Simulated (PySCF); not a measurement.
Gas-phase reaction: WOF₄ + 4 O → WO₃ + 2 F₂O

Method: PySCF energies (xtb for GFN2) plus ideal-gas RRHO corrections (1 bar). † marks an energy on the PBE0/def2-TZVP geometry and frequencies; other levels use their own. MP2 and CCSD(T) freeze the core. Open shells (unrestricted): O (multiplicity 3); the rest are closed-shell singlets. GFN2 has no spin-polarisation term. Spin-orbit splitting is ignored; it lowers the true energy and changes the entropy of O. W: scalar-relativistic def2 core potential, no spin-orbit coupling. MP2 isn't extrapolated to the basis-set limit. CCSD(T) isn't extrapolated to the basis-set limit. Warning, large T1 diagnostic: WO₃, WOF₄ (CCSD(T)/def2-SVP†, CCSD(T)/def2-TZVPP†).

```tsv
level	ΔH°(298 K), kJ
BLYP/def2-TZVP†	-35
CCSD(T)/def2-SVP†	?
CCSD(T)/def2-TZVPP†	215
GFN2-xTB	-1013
MP2/def2-SVP†	217
MP2/def2-TZVPP†	?
PBE/def2-SVP	?
PBE0/def2-SVP†	175
PBE0/def2-TZVP	?
r2SCAN/def2-TZVP†	113
```

Task: Fill in the missing entries.

Result: 
- CCSD(T)/def2-SVP†, ΔH°(298 K), kJ: 307
- MP2/def2-TZVPP†, ΔH°(298 K), kJ: 104
- PBE/def2-SVP, ΔH°(298 K), kJ: -103
- PBE0/def2-TZVP, ΔH°(298 K), kJ: 148
